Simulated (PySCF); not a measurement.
B(H)(Br)(Et), SMILES CCBBr, PBE0/def2-SVP optimised geometry.

```
10

B      0.33     0.86     0.00
H      1.53     0.86     0.00
Br    -0.49     2.59     0.00
C     -0.53    -0.43    -0.07
C      0.12    -1.70     0.47
H     -0.72    -0.55    -1.16
H     -1.53    -0.27     0.37
H      0.28    -1.64     1.56
H      1.11    -1.88     0.01
H     -0.50    -2.59     0.28
```

Density from PBE0/def2-TZVP (PySCF) at that geometry.

Minimum of the electron density along straight lines between bonded atoms, close to the bond critical point (lines longer than 1.1 times the sum of covalent radii, or with two minima, are not listed):

```csv
bond,length / Å,ρ at the minimum / e bohr⁻³,∇²ρ there / e bohr⁻⁵,position (fraction from the first atom)
B1–H2,1.207,0.185,-0.43,0.44
B1–Br3,1.913,0.131,?,0.29
B1–C4,1.557,?,-0.36,0.33
C4–C5,1.527,0.241,?,0.50
C4–H6,1.113,0.257,-0.82,0.64
C4–H7,1.103,0.269,-0.89,0.64
C5–H8,1.101,0.272,-0.91,0.64
C5–H9,1.101,0.272,-0.91,0.64
C5–H10,1.101,0.272,-0.91,0.64
```

Question: Some entries are withheld; supply them.

Answer: 
- B1–Br3, ∇²ρ there / e bohr⁻⁵: -0.16
- B1–C4, ρ at the minimum / e bohr⁻³: 0.197
- C4–C5, ∇²ρ there / e bohr⁻⁵: -0.59
